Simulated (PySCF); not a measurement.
Gas-phase reaction: 2 (CH3)3SiH = 2 SiH4 + 3 H2 + 2 C3H3 (propargyl)

Method: PySCF energies plus ideal-gas RRHO corrections (1 bar). † marks an energy on the PBE0/def2-TZVP geometry and frequencies; other levels use their own. MP2 and CCSD(T) freeze the core. 6-31G* has spherical d functions here. Open shells (unrestricted): C3H3 (propargyl) (multiplicity 2); the rest are closed-shell singlets. B3LYP is the form with VWN-RPA correlation. MP2 isn't extrapolated to the basis-set limit. CCSD(T) isn't extrapolated to the basis-set limit. Warning, large T1 diagnostic: C3H3 (propargyl) (CCSD(T)/def2-SVP†). Warning, spin contamination: C3H3 (propargyl) (CCSD(T)/def2-SVP†, HF/def2-TZVP†, MP2/def2-SVP†).

```
level               ΔH°(298 K), kJ
------------------  --------------
B3LYP/6-31G*                   ___
B3LYP/def2-TZVP†               ___
CCSD(T)/def2-SVP†             1019
HF/def2-TZVP†                  ___
MP2/def2-SVP†                 1124
PBE0/def2-SVP†                1115
LDA/def2-TZVP†                1222
ωB97M-V/def2-TZVP†            1084
ωB97X-V/def2-TZVP†             ___
```

Question: Fill in the missing entries.

Answer: 
- B3LYP/6-31G*, ΔH°(298 K), kJ: 1001
- B3LYP/def2-TZVP†, ΔH°(298 K), kJ: 965
- HF/def2-TZVP†, ΔH°(298 K), kJ: 868
- ωB97X-V/def2-TZVP†, ΔH°(298 K), kJ: 1101
